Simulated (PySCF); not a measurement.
C2H9NOSi2. Atoms are numbered in the order given.

```xyz
15

N      2.2606    -0.3915     0.9119
Si     1.0981     0.0343    -0.2780
O      0.0753    -1.2290    -0.7461
C     -1.3127    -1.0253    -0.8739
C     -1.8781    -0.1337     0.2410
Si    -0.6987     1.3480     0.4536
H      1.9742    -0.6643     1.8449
H      3.1181    -0.8589     0.6398
H      1.8857     0.4921    -1.4593
H     -1.7981    -2.0155    -0.8604
H     -1.5444    -0.5744    -1.8590
H     -1.8787    -0.6905     1.1941
H     -2.9199     0.1519     0.0272
H     -0.6615     1.8541     1.8597
H     -1.0485     2.4789    -0.4627
```
Charge 0, spin multiplicity 1.

Geometry optimised at PBE0-D3(BJ)/def2-SVP. The structure was generated by enumeration; whether it is a known compound was not checked. One conformer was computed; it need not be the lowest.

Calculation: PBE/def2-TZVP in PySCF.

ESP charges are fitted to the potential on shells at 1.4 to 2.0 van der Waals radii. Atomic charges (e):

```
atom  meta-Löwdin    IAO  Mulliken  Löwdin  ESP fit
----  -----------  -----  --------  ------  -------
N1          -0.70  -0.83     -0.56   -0.25    -1.10
Si2          0.79   0.91      0.36   -0.02     0.66
O3          -0.60  -0.63     -0.29    0.09    -0.40
C4           0.00  -0.05     -0.03   -0.37     0.05
C5          -0.44  -0.54     -0.29   -0.40    -0.20
Si6          0.26   0.35      0.02    0.17     0.06
H7           0.24   0.27      0.23    0.16     0.42
H8           0.24   0.27      0.23    0.16     0.43
H9          -0.11  -0.14     -0.05   -0.03    -0.11
H10          0.12   0.15      0.10    0.13     0.06
H11          0.09   0.12      0.10    0.12     0.05
H12          0.12   0.15      0.11    0.15     0.10
H13          0.13   0.16      0.11    0.14     0.07
H14         -0.07  -0.09     -0.02   -0.02    -0.04
H15         -0.07  -0.09     -0.02   -0.02    -0.06
```

Computed Mayer and Wiberg (Löwdin basis) orders of the bonds:
```tsv
bond	Mayer	Wiberg
N1–Si2	1.24	1.59
Si2–O3	1.14	1.47
O3–C4	1.03	1.51
C4–C5	0.98	1.26
Si2–Si6	0.94	1.00
C5–Si6	0.99	1.14
N1–H7	0.92	0.95
N1–H8	0.92	0.95
Si2–H9	0.92	0.90
C4–H10	0.94	0.87
C4–H11	0.97	0.87
C5–H12	0.93	0.84
C5–H13	0.93	0.85
Si6–H14	0.94	0.93
Si6–H15	0.94	0.93
```
